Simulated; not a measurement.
## Bands by layer and vacuum level of monolayer ZrF4

How far below the vacuum do the levels of monolayer ZrF4 lie, and where along the normal do they sit?

Calculated with an electronic-structure code; DFT, PBEsol, plane-wave PAW, default files, scalar-relativistic.

## Step 1: The starting structure

The cell holds 5 atoms: 4 F and 1 Zr. Its edges and angles: a = 4.231 Å, b = 4.231 Å, c = 18.891 Å, α = 90.0°, β = 90.0°, γ = 90.0°. It derives from ZrF4. How the cell was made: sheets cut from a layered crystal; 1 sheet. Regions: L1, 1 atom (1 F); L2, 3 atoms (1 Zr and 2 F); L3, 1 atom (1 F). Vacuum lies along c.

## Step 2: Relaxing the atoms

Levels and vacuum steps follow bond lengths, so the atoms are relaxed first. A dispersion term is on.

File input.yaml:

```yaml
crystal:
  lattice:
    - [4.231018, 0.0, 0.0]
    - [0.0, 4.231018, 0.0]
    - [0.0, 0.0, 18.891422898]
  atoms:
    - { symbol: F, position: [0.0, 0.0, 0.602994436] }
    - { symbol: Zr, position: [0.0, 0.0, 0.5] }
    - { symbol: F, position: [0.0, 0.5, 0.5] }
    - { symbol: F, position: [0.5, 0.0, 0.5] }
    - { symbol: F, position: [0.0, 0.0, 0.397005564] }
kpoints:
  mp_grid: { grid: [6, 6, 1] }
scf:
  occupations: { method: fermi_dirac, width: 0.02 }
  n_extra_bands: 8
hamiltonian:
  xc: pbesol
  pseudopotentials: { kind: paw }
  dispersion: d3bj
output:
  forces: true
  write_potential: true
  volumetric_format: []
relax:
  f_tol: 0.03
  max_steps: 45
  cell: { fix: [c, alpha, beta] }
```

Run with:

```console
$ dft run input.yaml --threads 2 --pin off --max-ram 4096MiB --backend cpu --events-out ev --progress --plain --runs-dir out
```

Numbers of over 12 decimals in the logs are rounded to 6 here.

The log of the run:

```text
scf.n_extra_bands = 8 over 20 filled bands (N_el = 40.0): the run solves 28 bands
Engine: dft, aarch64-unknown-linux-gnu
Pseudopotentials: kind: paw
Pseudopotential: F, paw, valence charge 7, recommended cutoff 420 eV (normal), F.paw
Pseudopotential: Zr, paw, valence charge 12, recommended cutoff 420 eV (normal), Zr.paw
Functional definition: PBEsol
  exchange = pbesol_x
  correlation = pbesol_c
Crystal: 5 atoms, lattice volume = 338.185 Å³
Basis set: ecut = 420 eV, 6515 PW (Γ), exchange–correlation on 60×60×256 points (8 copies of the dense FFT grid, shifted against one another)
Bands: 28, of which v1, the nominal top of the filled ones, is band 20 counted from 1 (19 counted from 0)
Symmetry: 16 space group operations
Space group: P4/mmm (ITA 123), of the structure as read, at distance tolerance 7.0e-5 Å
k-points: 10 of 36
Non-local potential: F, projectors of the file, l = 0: 2, l = 1: 2, l = 2: 1
Non-local potential: Zr, projectors of the file, l = 0: 3, l = 1: 2, l = 2: 2, l = 3: 2
PAW form: soft (Blöchl's): semilocal exchange-correlation on the pseudo side does not see the compensation charge
PAW frozen core: F, regenerated for the run's functional, and the local potential with it (the file was generated under x = pbe(κ = 0.804, μ = 0.219515), c = pbe(β = 0.066725))
PAW frozen core: Zr, regenerated for the run's functional, and the local potential with it (the file was generated under x = pbe(κ = 0.804, μ = 0.219515), c = pbe(β = 0.066725))
PAW one-centre angular grid: F, 110 points (default); XC on 64 Gauss nodes
PAW one-centre angular grid: Zr, 590 points (default); XC on 64 Gauss nodes
Initial density: superposition of atomic densities (neutral atoms: chi_scale 0, normalization atom), corrected by the library's trained network
Initial wavefunctions: pseudopotential atomic-orbital guess
Functional: x = pbesol(κ = 0.804, μ = 0.123457), c = pbesol(β = 0.046)
SCF iter   1: F=—  HF=-7337.239981 eV  |F-HF|=—  |Δ(HF+E_count)|=         —  Δρ=6.91e-3  dr2=1.07e-1  ethr=1.77e-3  ⟨swp⟩=6.6  Hψ=1312  notcnv=0
preconditioner: auto → Resta (q_TF=auto, 1.912 Å⁻¹)  ε∞=1.6  [insulator: Δε(μ)=4.332 eV  Ē_g=14.670 eV  σ=0.020 eV  W_gap=1.00  n_scr=38 (ndim 8)  ℏωp=11.4 eV  f_vac=0.752  D(μ)=0.00/eV (n_scr^D=0)  ε∞_Penn≈1.6  vacuum switching on, ρ_ref=1.6e-2 e/Å³]
SCF iter   2: F=—  HF=-7337.220584 eV  |F-HF|=—  |Δ(HF+E_count)|=   1.94e-2  Δρ=3.47e-3  dr2=3.27e-2  ethr=2.66e-4  ⟨swp⟩=2.6  Hψ=553  notcnv=0  defer=35
SCF iter   3: F=—  HF=-7337.212771 eV  |F-HF|=—  |Δ(HF+E_count)|=   7.81e-3  Δρ=8.42e-4  dr2=1.78e-3  ethr=8.17e-5  ⟨swp⟩=2.0  Hψ=408  notcnv=0  defer=35
SCF iter   4: F=—  HF=-7337.212950 eV  |F-HF|=—  |Δ(HF+E_count)|=   1.79e-4  Δρ=4.76e-4  dr2=5.48e-4  ethr=4.44e-6  ⟨swp⟩=2.0  Hψ=435  notcnv=0  defer=35
SCF iter   5: F=—  HF=-7337.212933 eV  |F-HF|=—  |Δ(HF+E_count)|=   1.72e-5  Δρ=1.00e-4  dr2=1.81e-5  ethr=1.37e-6  ⟨swp⟩=2.0  Hψ=388  notcnv=0  defer=35
SCF iter   6: F=—  HF=-7337.212304 eV  |F-HF|=—  |Δ(HF+E_count)|=   6.29e-4  Δρ=1.69e-5  dr2=5.05e-7  ethr=4.52e-8  ⟨swp⟩=2.0  Hψ=451  notcnv=0  defer=35
SCF iter   7: F=-7337.212305 eV  HF=-7337.212305 eV  |F-HF|=1.56e-7  |Δ(HF+E_count)|=   4.48e-7  Δρ=4.22e-6  dr2=2.57e-8  ethr=2.50e-10  ⟨swp⟩=9.0  Hψ=1743  notcnv=0
SCF 1 converged in 7 iterations: F = -7337.212305 eV  dr2 = 2.57e-8
  greatest PAW one-centre occupation: 0.996 electrons in one spin orbital (limit 2), on the Zr atom at site 1 (counted from 0), in its partial waves of l = 0
relax step   1: F+E_penalty+E_count = -7337.21230472 eV  Δ(F+E_penalty+E_count) = +0.000e0 eV  max|allowed force component| = 9.923e-1 eV/Å  Δτ_max = 0.0000 Å  P = -1.317 GPa  Ω = 338.185 Å³  fix = [c, alpha, beta]  reactions: c -1.844 GPa  (7 SCF iters, dr2 threshold 1.00e-7 eV, accepted)
Crystal: 5 atoms, lattice volume = 329.137 Å³
Basis set: ecut = 420 eV, 6407 PW (Γ), exchange–correlation on 60×60×256 points (8 copies of the dense FFT grid, shifted against one another)
Initial density: handed on by an earlier stage of this run
Initial wavefunctions: those handed on with the density
iter 1 solved again at ethr=7.70e-5 eV; its pass at ethr=3.10e-3 eV (dr2=3.08e-2 eV) is discarded
SCF iter   1: F=—  HF=-7337.304852 eV  |F-HF|=—  |Δ(HF+E_count)|=         —  Δρ=2.45e-3  dr2=3.08e-2  ethr=7.70e-5  ⟨swp⟩=2.2  Hψ=1404  notcnv=0
preconditioner: auto → Resta (q_TF=auto, 1.920 Å⁻¹)  ε∞=1.6  [insulator: Δε(μ)=4.501 eV  Ē_g=15.137 eV  σ=0.020 eV  W_gap=1.00  n_scr=38 (ndim 8)  ℏωp=11.6 eV  f_vac=0.749  D(μ)=0.00/eV (n_scr^D=0)  ε∞_Penn≈1.6  vacuum switching on, ρ_ref=1.7e-2 e/Å³]
SCF iter   2: F=—  HF=-7337.293721 eV  |F-HF|=—  |Δ(HF+E_count)|=   1.11e-2  Δρ=1.14e-3  dr2=3.23e-3  ethr=7.70e-5  ⟨swp⟩=3.7  Hψ=555  notcnv=0
SCF iter   3: F=—  HF=-7337.293294 eV  |F-HF|=—  |Δ(HF+E_count)|=   4.27e-4  Δρ=9.07e-4  dr2=1.94e-3  ethr=8.06e-6  ⟨swp⟩=2.1  Hψ=501  notcnv=0
SCF iter   4: F=—  HF=-7337.292902 eV  |F-HF|=—  |Δ(HF+E_count)|=   3.92e-4  Δρ=1.91e-4  dr2=7.68e-5  ethr=4.84e-6  ⟨swp⟩=2.0  Hψ=386  notcnv=0
SCF iter   5: F=—  HF=-7337.292393 eV  |F-HF|=—  |Δ(HF+E_count)|=   5.09e-4  Δρ=5.72e-5  dr2=5.32e-6  ethr=1.92e-7  ⟨swp⟩=2.1  Hψ=439  notcnv=0
SCF iter   6: F=-7337.292393 eV  HF=-7337.292393 eV  |F-HF|=1.26e-7  |Δ(HF+E_count)|=   6.34e-7  Δρ=1.42e-5  dr2=4.42e-7  ethr=1.25e-9  ⟨swp⟩=8.0  Hψ=1960  notcnv=0
SCF 2 converged in 6 iterations: F = -7337.292393 eV  dr2 = 4.42e-7
relax step   2: F+E_penalty+E_count = -7337.29239294 eV  Δ(F+E_penalty+E_count) = -8.009e-2 eV  max|allowed force component| = 8.702e-2 eV/Å  Δτ_max = 0.0386 Å  P = -0.041 GPa  Ω = 329.137 Å³  energy of the carried Pulay correction = +9.145e-3 eV  fix = [c, alpha, beta]  reactions: c +0.174 GPa  (6 SCF iters, dr2 threshold 5.00e-7 eV, accepted)
Crystal: 5 atoms, lattice volume = 327.726 Å³
Basis set: ecut = 420 eV, 6359 PW (Γ), exchange–correlation on 60×60×256 points (8 copies of the dense FFT grid, shifted against one another)
iter 1 solved again at ethr=1.18e-6 eV; its pass at ethr=3.10e-3 eV (dr2=4.70e-4 eV) is discarded
SCF iter   1: F=—  HF=-7337.295360 eV  |F-HF|=—  |Δ(HF+E_count)|=         —  Δρ=2.79e-4  dr2=3.48e-4  ethr=1.18e-6  ⟨swp⟩=2.0  Hψ=1337  notcnv=0
preconditioner: auto → Resta (q_TF=auto, 1.922 Å⁻¹)  ε∞=1.6  [insulator: Δε(μ)=4.612 eV  Ē_g=15.177 eV  σ=0.020 eV  W_gap=1.00  n_scr=38 (ndim 8)  ℏωp=11.6 eV  f_vac=0.752  D(μ)=0.00/eV (n_scr^D=0)  ε∞_Penn≈1.6  vacuum switching on, ρ_ref=1.7e-2 e/Å³]
SCF iter   2: F=—  HF=-7337.294880 eV  |F-HF|=—  |Δ(HF+E_count)|=   4.79e-4  Δρ=2.37e-4  dr2=1.14e-4  ethr=8.71e-7  ⟨swp⟩=2.1  Hψ=412  notcnv=0
SCF iter   3: F=—  HF=-7337.294858 eV  |F-HF|=—  |Δ(HF+E_count)|=   2.26e-5  Δρ=5.83e-5  dr2=1.77e-5  ethr=2.85e-7  ⟨swp⟩=2.0  Hψ=420  notcnv=0
SCF iter   4: F=—  HF=-7337.294856 eV  |F-HF|=—  |Δ(HF+E_count)|=   1.99e-6  Δρ=2.65e-5  dr2=2.17e-6  ethr=4.43e-8  ⟨swp⟩=2.2  Hψ=394  notcnv=0
SCF iter   5: F=-7337.294856 eV  HF=-7337.294856 eV  |F-HF|=3.13e-8  |Δ(HF+E_count)|=   1.80e-8  Δρ=7.87e-6  dr2=1.25e-7  ethr=1.18e-9  ⟨swp⟩=9.4  Hψ=1773  notcnv=0
SCF 3 converged in 5 iterations: F = -7337.294856 eV  dr2 = 1.25e-7
relax step   3: F+E_penalty+E_count = -7337.29485565 eV  Δ(F+E_penalty+E_count) = -2.463e-3 eV  max|allowed force component| = 9.691e-3 eV/Å  Δτ_max = 0.0030 Å  P = +0.002 GPa  Ω = 327.726 Å³  energy of the carried Pulay correction = +1.059e-2 eV  fix = [c, alpha, beta]  reactions: c +0.035 GPa  (5 SCF iters, dr2 threshold 4.73e-7 eV, accepted)
Initial wavefunctions: pseudopotential atomic-orbital guess (no wavefunctions were taken with the density)
iter 1 solved again at ethr=3.24e-7 eV; its pass at ethr=3.10e-3 eV (dr2=1.30e-4 eV) is discarded
SCF iter   1: F=—  HF=-7337.287365 eV  |F-HF|=—  |Δ(HF+E_count)|=         —  Δρ=1.51e-4  dr2=1.07e-5  ethr=3.24e-7  ⟨swp⟩=3.1  Hψ=2154  notcnv=0
preconditioner: auto → Resta (q_TF=auto, 1.922 Å⁻¹)  ε∞=1.6  [insulator: Δε(μ)=4.594 eV  Ē_g=15.173 eV  σ=0.020 eV  W_gap=1.00  n_scr=38 (ndim 8)  ℏωp=11.6 eV  f_vac=0.753  D(μ)=0.00/eV (n_scr^D=0)  ε∞_Penn≈1.6  vacuum switching on, ρ_ref=1.7e-2 e/Å³]
SCF iter   2: F=—  HF=-7337.286957 eV  |F-HF|=—  |Δ(HF+E_count)|=   4.08e-4  Δρ=6.40e-5  dr2=3.69e-6  ethr=2.69e-8  ⟨swp⟩=2.0  Hψ=475  notcnv=0
SCF iter   3: F=—  HF=-7337.286998 eV  |F-HF|=—  |Δ(HF+E_count)|=   4.12e-5  Δρ=3.46e-5  dr2=1.01e-6  ethr=9.23e-9  ⟨swp⟩=2.3  Hψ=381  notcnv=0
SCF iter   4: F=—  HF=-7337.286998 eV  |F-HF|=—  |Δ(HF+E_count)|=   3.16e-7  Δρ=7.55e-6  dr2=9.75e-8  ethr=2.52e-9  ⟨swp⟩=2.0  Hψ=420  notcnv=0
SCF iter   5: F=—  HF=-7337.286998 eV  |F-HF|=—  |Δ(HF+E_count)|=   5.68e-9  Δρ=1.98e-6  dr2=5.58e-9  ethr=2.44e-10  ⟨swp⟩=2.0  Hψ=395  notcnv=0
SCF iter   6: F=—  HF=-7337.286998 eV  |F-HF|=—  |Δ(HF+E_count)|=   1.33e-9  Δρ=5.41e-7  dr2=2.37e-10  ethr=1.40e-11  ⟨swp⟩=2.0  Hψ=375  notcnv=0
SCF iter   7: F=-7337.286998 eV  HF=-7337.286998 eV  |F-HF|=9.09e-13  |Δ(HF+E_count)|=  4.10e-10  Δρ=8.37e-8  dr2=7.51e-12  ethr=1.00e-12  ⟨swp⟩=7.3  Hψ=1350  notcnv=0
SCF 4 converged in 7 iterations: F = -7337.286998 eV  dr2 = 7.51e-12
relax step   4: F+E_penalty+E_count = -7337.28699833 eV  Δ(F+E_penalty+E_count) = +7.857e-3 eV  max|allowed force component| = 9.339e-3 eV/Å  Δτ_max = 0.0000 Å  P = -0.051 GPa  Ω = 327.726 Å³  fix = [c, alpha, beta]  reactions: c +0.016 GPa  stress off target by 8.36e-2 GPa on what of the cell is left free  SCF on the basis re-selected at this cell (its energy is not comparable with the rows above)  (7 SCF iters)
basis re-selected at this cell: Δ(F+E_penalty+E_count) = +7.857e-3 eV, ΔP = -0.052 GPa vs the last step (what re-selecting the basis moved, of the pressure what is left beyond the Pulay correction that the steps carried, after the strain that the cell walked since its last selection, with what the two solves' SCF thresholds leave and, on support functions, any second-order correction that the steps lacked; it is no m [...]
Crystal: 5 atoms, lattice volume = 326.866 Å³
Basis set: ecut = 420 eV, 6343 PW (Γ), exchange–correlation on 60×60×256 points (8 copies of the dense FFT grid, shifted against one another)
iter 1 solved again at ethr=2.74e-7 eV; its pass at ethr=3.10e-3 eV (dr2=1.09e-4 eV) is discarded
SCF iter   1: F=—  HF=-7337.288463 eV  |F-HF|=—  |Δ(HF+E_count)|=         —  Δρ=1.41e-4  dr2=6.59e-5  ethr=2.74e-7  ⟨swp⟩=2.2  Hψ=1290  notcnv=0
preconditioner: auto → Resta (q_TF=auto, 1.922 Å⁻¹)  ε∞=1.6  [insulator: Δε(μ)=4.596 eV  Ē_g=15.192 eV  σ=0.020 eV  W_gap=1.00  n_scr=38 (ndim 8)  ℏωp=11.6 eV  f_vac=0.752  D(μ)=0.00/eV (n_scr^D=0)  ε∞_Penn≈1.6  vacuum switching on, ρ_ref=1.7e-2 e/Å³]
SCF iter   2: F=—  HF=-7337.288022 eV  |F-HF|=—  |Δ(HF+E_count)|=   4.41e-4  Δρ=9.23e-5  dr2=2.03e-5  ethr=1.65e-7  ⟨swp⟩=2.0  Hψ=420  notcnv=0
SCF iter   3: F=—  HF=-7337.288020 eV  |F-HF|=—  |Δ(HF+E_count)|=   2.11e-6  Δρ=3.45e-5  dr2=5.34e-6  ethr=5.09e-8  ⟨swp⟩=2.0  Hψ=417  notcnv=0
SCF iter   4: F=—  HF=-7337.288062 eV  |F-HF|=—  |Δ(HF+E_count)|=   4.20e-5  Δρ=1.11e-5  dr2=3.68e-7  ethr=1.33e-8  ⟨swp⟩=2.0  Hψ=331  notcnv=0
SCF iter   5: F=—  HF=-7337.288062 eV  |F-HF|=—  |Δ(HF+E_count)|=   3.93e-8  Δρ=5.31e-6  dr2=4.09e-8  ethr=9.21e-10  ⟨swp⟩=2.0  Hψ=399  notcnv=0
SCF iter   6: F=-7337.288062 eV  HF=-7337.288062 eV  |F-HF|=1.53e-9  |Δ(HF+E_count)|=   5.86e-9  Δρ=1.15e-6  dr2=1.84e-9  ethr=4.37e-11  ⟨swp⟩=8.1  Hψ=1565  notcnv=0
SCF 5 converged in 6 iterations: F = -7337.288062 eV  dr2 = 1.84e-9
relax step   5: F+E_penalty+E_count = -7337.28806243 eV  Δ(F+E_penalty+E_count) = -1.064e-3 eV  max|allowed force component| = 2.544e-3 eV/Å  Δτ_max = 0.0004 Å  P = +0.003 GPa  Ω = 326.866 Å³  energy of the carried Pulay correction = +8.420e-4 eV  fix = [c, alpha, beta]  reactions: c +0.004 GPa  (6 SCF iters, dr2 threshold 1.75e-8 eV, accepted)
iter 1 solved again at ethr=3.49e-7 eV; its pass at ethr=3.10e-3 eV (dr2=1.40e-4 eV) is discarded
SCF iter   1: F=—  HF=-7337.287589 eV  |F-HF|=—  |Δ(HF+E_count)|=         —  Δρ=1.65e-5  dr2=1.28e-7  ethr=3.49e-7  ⟨swp⟩=3.1  Hψ=2154  notcnv=0
eigensolver tolerance schedule: the retry pair's looser diagonalisation over-reported the residual by 1093.45 of it (diagonalisation noise at 0.14 of the residual, at the tolerance the schedule requests for it); recorded, not acted on — ethr = c·dr2/N_el stays at c = 1.0e-1
preconditioner: auto → Resta (q_TF=auto, 1.922 Å⁻¹)  ε∞=1.6  [insulator: Δε(μ)=4.591 eV  Ē_g=15.190 eV  σ=0.020 eV  W_gap=1.00  n_scr=38 (ndim 8)  ℏωp=11.6 eV  f_vac=0.753  D(μ)=0.00/eV (n_scr^D=0)  ε∞_Penn≈1.6  vacuum switching on, ρ_ref=1.7e-2 e/Å³]
SCF iter   2: F=—  HF=-7337.287212 eV  |F-HF|=—  |Δ(HF+E_count)|=   3.76e-4  Δρ=7.37e-6  dr2=4.32e-8  ethr=3.19e-10  ⟨swp⟩=3.0  Hψ=674  notcnv=0
SCF iter   3: F=—  HF=-7337.287212 eV  |F-HF|=—  |Δ(HF+E_count)|=   1.46e-8  Δρ=3.65e-6  dr2=1.35e-8  ethr=1.08e-10  ⟨swp⟩=2.2  Hψ=434  notcnv=0
SCF iter   4: F=—  HF=-7337.287212 eV  |F-HF|=—  |Δ(HF+E_count)|=   3.47e-9  Δρ=1.16e-6  dr2=1.69e-9  ethr=3.38e-11  ⟨swp⟩=2.0  Hψ=417  notcnv=0
SCF iter   5: F=—  HF=-7337.287212 eV  |F-HF|=—  |Δ(HF+E_count)|=  6.16e-10  Δρ=4.45e-7  dr2=3.02e-10  ethr=4.23e-12  ⟨swp⟩=2.0  Hψ=369  notcnv=0
SCF iter   6: F=-7337.287212 eV  HF=-7337.287212 eV  |F-HF|=2.91e-11  |Δ(HF+E_count)|=  1.82e-11  Δρ=7.86e-8  dr2=5.73e-12  ethr=1.00e-12  ⟨swp⟩=5.3  Hψ=1441  notcnv=0
SCF 6 converged in 6 iterations: F = -7337.287212 eV  dr2 = 5.73e-12
relax step   6: F+E_penalty+E_count = -7337.28721233 eV  Δ(F+E_penalty+E_count) = +8.501e-4 eV  max|allowed force component| = 2.479e-3 eV/Å  Δτ_max = 0.0000 Å  P = +0.000 GPa  Ω = 326.866 Å³  fix = [c, alpha, beta]  reactions: c +0.003 GPa  stress off target by 1.11e-3 GPa on what of the cell is left free  SCF on the basis re-selected at this cell (its energy is not comparable with the rows above)  (6 SCF iters)
basis re-selected at this cell: Δ(F+E_penalty+E_count) = +8.501e-4 eV, ΔP = -0.003 GPa vs the last step (what re-selecting the basis moved, of the pressure what is left beyond the Pulay correction that the steps carried, after the strain that the cell walked since its last selection, with what the two solves' SCF thresholds leave and, on support functions, any second-order correction that the steps lacked; it is no m [...]
WARN: The output density's exchange-correlation potential varies sharply where the density is thin. Do not read a vacuum level from v_tot or v_xc, or from such a field of the output density. On a cell that repeats whose density bears no net charge and no dipole along the vacuum's axis use v_es (v_loc + v_h of the components); under efield.dipole_correction with no amplitude use v_es + v_field, which holds any externa [...]
SCF converged after 6 iterations
Free energy (F): -7337.287212 eV
Harris-Foulkes:  -7337.287212 eV  (|F-HF|=2.91e-11)
Internal energy: -7337.287212 eV  (E = F + TS)
E sigma→0 (E₀):  -7337.287212 eV
Fermi energy:    -5.273141 eV
--- Per-component energies (eV) ---
  E_band       = -755.124541
  E_kinetic    = 1156.219076
  E_local      = -20144.279776  (includes V_loc(G=0)·N_el)
  E_nonlocal   = 371.222905
  E_hartree    = 9399.127838
  E_xc         = -473.976538
  E_vxc        = -594.357250  (∫ρ·V_xc dr)
  E_paw        = -3672.827058  (= ΣΔE_a)
  E_vpaw       = -342.193345  (= ΣTr[D̂ρ^β])
  E_aug_tail   = 0.008172  (compensation charges beyond the density's cutoff)
  E_ewald      = 6027.085678
  E_disp       = -0.203002  (pairwise vdW)
  E_core_change = 0.335491  (= ΣΔE_core)
  E_smearing   = -0.000000  (= −TS)
  E_closure    = -0.000000  (closes the sum)
  Σ components = -7337.287212   (vs F -7337.287212, Δ=0.00e0)
--- Forces (eV/Å), atoms counted from 1 ---
  atom   1  F      0.00000000     0.00000000     0.00247947
  atom   2  Zr     0.00000000    -0.00000000     0.00000000
  atom   3  F      0.00000000    -0.00000000     0.00000000
  atom   4  F      0.00000000     0.00000000     0.00000000
  atom   5  F      0.00000000     0.00000000    -0.00247947
  max |Σ_I F_I| component: 2.02e-29 eV/Å
--- Stress (GPa, compression-positive) ---
       -0.001107       0.000000       0.000000
        0.000000      -0.001107       0.000000
        0.000000       0.000000       0.002635
  P = ⅓ Tr σ = 0.0001 GPa (0.001 kbar)
--- Band table (eV; the first three rows and the last of 10) ---
  k-point 0: bands = [... 16 lower, -8.6329, -7.9502, -7.9502, -7.6134, -3.0118, -1.3527, -1.3527, -0.5212, ... 4 higher]
  k-point 1: bands = [... 16 lower, -8.4343, -7.9927, -7.9494, -7.6110, -2.7326, -1.3421, -1.1613, -0.2551, ... 4 higher]
  k-point 2: bands = [... 16 lower, -8.1683, -8.0672, -7.9470, -7.6077, -2.1698, -1.3204, -0.7490, 0.1054, ... 4 higher]
  k-point 9: bands = [... 16 lower, -8.0935, -8.0575, -8.0575, -7.6030, -0.9805, -0.4723, -0.4723, 3.2483, ... 4 higher]
--- Relaxed structure (4 steps of the walk, 4 accepted, 2 SCFs on fresh bases) ---
  F+E_penalty+E_count = -7337.28721233 eV   max|allowed force component| = 2.479e-3 eV/Å   (the final SCF, on the basis selected at the relaxed cell)
  cell:  # Å, volume = 326.8658 Å³
    - [4.159608, 0, 0.0]
    - [0, 4.159608, 0.0]
    - [0.0, 0.0, 18.891422898]
  atoms:
    - { symbol: F, position: [0, 0, 0.601133] }
    - { symbol: Zr, position: [0, 0, 0.5] }
    - { symbol: F, position: [0, 0.5, 0.5] }
    - { symbol: F, position: [0.5, 0, 0.5] }
    - { symbol: F, position: [0, 0, 0.398867] }
```

It took 14 s on 2 threads of Arm Neoverse V1, shared host; peak memory 0.55 GiB.

The steps of the relaxation:

| step | energy less that of the first step (eV) | largest force component (eV/Å) | pressure (GPa) | volume (Å³) |
| --- | --- | --- | --- | --- |
| 1 | 0.0000 | 0.9923 | -1.32 | 338.19 |
| 2 | -0.0801 | 0.0870 | -0.04 | 329.14 |
| 3 | -0.0826 | 0.0097 | 0.00 | 327.73 |
| 4* | -0.0747 | 0.0093 | -0.05 | 327.73 |
| 5 | -0.0758 | 0.0025 | 0.00 | 326.87 |
| 6* | -0.0749 | 0.0025 | 0.00 | 326.87 |

Relaxation steps marked * repeat the geometry before them on a plane-wave basis chosen anew for their cell, so energy and pressure can jump there.

Forces are held to the 16 operations that the run works with; a distortion that breaks them can't arise in this run.

| cell as run | before | after | change |
| --- | --- | --- | --- |
| a (Å) | 4.231 | 4.160 | -1.7 % |
| b (Å) | 4.231 | 4.160 | -1.7 % |

The atoms that moved most (Å, along periodic axes as changes of fractional coordinates times the final cell, across vacuum about the mean position):

| atom | dx | dy | dz | length |
| --- | --- | --- | --- | --- |
| F1 | 0.000 | 0.000 | -0.035 | 0.035 |
| F5 | 0.000 | 0.000 | 0.035 | 0.035 |

The relaxed structure:

```xyz
5
Lattice="4.1596 0.0000 0.0000 0.0000 4.1596 0.0000 0.0000 0.0000 18.8914" Properties=species:S:1:pos:R:3
F     0.0000    0.0000   11.3563
Zr    0.0000    0.0000    9.4457
F     0.0000    2.0798    9.4457
F     2.0798    0.0000    9.4457
F     0.0000    0.0000    7.5352
```

Numbers from this step:

```
free energy                                                         : -7337.2872 eV
Fermi energy                                                        : -5.273 eV
symmetry operations                                                 : 16
pressure                                                            : 1.41e-4 GPa
gap on the k-mesh                                                   : 4.591 eV
ionisation potential, upper face                                    : 10.43 eV
upper vacuum level less the lowest empty level (Kohn–Sham affinity) : 5.839 eV
ionisation potential, lower face                                    : 10.43 eV
```

The relaxation ends with a largest force component of 0.0025 eV/Å.

(Continued in part 2 of 3.)

[Logs are printed without paths, hosts, clocks, repeated set-up lines and the standing remarks that a program may print on its own settings, such as how far it seeks lower states.]

[Hosts, paths, dates, database ids (printed as entryN), source tags and the programs' standing remarks are cut or masked in the printed files.]

[Maps of the electrostatic potential energy from the program leave out the sawtooth potential of an applied field or a dipole correction, so their vacuum need not be flat; work functions include it.]
